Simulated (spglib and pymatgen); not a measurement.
# CaPrTi2O6: one structure

```cif
data_Ca2O12Pr2Ti4
_chemical_formula_sum 'Ca2 Pr2 Ti4 O12'
_space_group_name_H-M_alt 'Pmn21'
_space_group_IT_number 31
_space_group_name_Hall 'P 2ac -2'
_cell_length_a 7.83563
_cell_length_b 5.55026
_cell_length_c 5.50420
_cell_angle_alpha 90.000
_cell_angle_beta 90.000
_cell_angle_gamma 90.000
loop_
_space_group_symop_operation_xyz
  'x, y, z'
  '-x+1/2, -y, z+1/2'
  '-x, y, z'
  'x+1/2, -y, z+1/2'
loop_
_atom_site_label
_atom_site_type_symbol
_atom_site_symmetry_multiplicity
_atom_site_Wyckoff_symbol
_atom_site_fract_x
_atom_site_fract_y
_atom_site_fract_z
_atom_site_occupancy
Ca1 Ca 2 a 0.00000 0.20732 0.48959 1
Pr1 Pr 2 a 0.00000 0.70890 0.00967 1
Ti1 Ti 4 b 0.24963 0.24830 0.00045 1
O1 O 2 a 0.50000 0.22949 0.07783 1
O2 O 4 b 0.29191 0.03462 0.71484 1
O3 O 4 b 0.20696 0.46399 0.28681 1
O4 O 2 a 0.00000 0.26801 0.91819 1
```

Q: Compute the powder pattern for neutron radiation (λ = 1.5401 Å).

A: Simulated powder pattern, neutron, λ = 1.5401 Å (kinematic, ideal powder, no thermal factors, coherent scattering alone; the 30 strongest lines at most, above 1 %, up to 2θ = 90°):

```tsv
2θ (°)	d (Å)	I/Imax (%)	hkl
32.32	2.767	12	(211)
38.04	2.363	12	(121)
38.09	2.360	25	(301)
38.22	2.352	14	(112)
39.76	2.265	100	(220)
39.99	2.252	82	(202)
43.15	2.094	8.8	(221)
46.30	1.959	12	(400)
46.42	1.954	26	(022)
53.48	1.711	7.8	(131)
61.45	1.507	7.2	(501)
67.64	1.383	11	(422)
69.83	1.345	8.8	(041)
71.10	1.324	25	(521)
71.15	1.324	8.5	(332)
71.35	1.320	19	(323)
72.26	1.306	8.0	(600)
72.47	1.303	9.2	(033)
75.05	1.264	9.7	(214)
80.15	1.196	7.8	(341)
80.52	1.192	13	(503)
80.72	1.189	8.4	(314)
81.34	1.182	11	(620)
81.36	1.181	28	(242)
81.49	1.180	8.1	(602)
81.81	1.176	15	(224)
82.68	1.166	7.6	(333)
82.74	1.165	9.0	(513)
86.93	1.119	9.0	(342)
89.18	1.097	11	(701)
```

Structure: Materials Project mp-1044426, relaxed with DFT. (spglib and pymatgen; tolerance 0.01 Å.)
